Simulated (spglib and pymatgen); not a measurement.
```cif
data_C16Nb48Ni48
_chemical_formula_sum 'Nb48 Ni48 C16'
_space_group_name_H-M_alt 'Fd-3m :1'
_space_group_IT_number 227
_space_group_name_Hall 'F 4d 2 3 -1d'
_cell_length_a 11.39906
_cell_length_b 11.39906
_cell_length_c 11.39906
_cell_angle_alpha 90.000
_cell_angle_beta 90.000
_cell_angle_gamma 90.000
loop_
_atom_site_label
_atom_site_type_symbol
_atom_site_symmetry_multiplicity
_atom_site_Wyckoff_symbol
_atom_site_fract_x
_atom_site_fract_y
_atom_site_fract_z
_atom_site_occupancy
Nb1 Nb 48 f 0.00000 0.00000 0.30442 1
Ni1 Ni 16 c 0.12500 0.12500 0.12500 1
Ni2 Ni 32 e 0.33021 0.33021 0.33021 1
C1 C 16 d 0.62500 0.62500 0.62500 1
```

**Question.** Describe the stacking of atomic layers parallel to (001) and the surface mesh of an ideal cut.

**Answer.** Surface mesh 8.060 Å × 8.060 Å, angle 90.0°, area 64.97 Å². The stacking repeats (up to a lateral shift) every 5.700 Å. Layers (atoms within 0.1 Å grouped), per mesh:

```csv
layer,height (Å),atoms,gap to next (Å)
1,0.00,Nb4,0.62
2,0.62,Nb,0.29
3,0.91,Ni2,0.51
4,1.42,C2 Ni2,0.51
5,1.94,Ni2,0.29
6,2.23,Nb,0.62
7,2.85,Nb4,0.62
8,3.47,Nb,0.29
9,3.76,Ni2,0.51
10,4.27,C2 Ni2,0.51
11,4.79,Ni2,0.29
12,5.08,Nb,0.62
```

Coordinates from mp-1194349 of the Materials Project (computed, not measured). (spglib and pymatgen; tolerance 0.01 Å.)
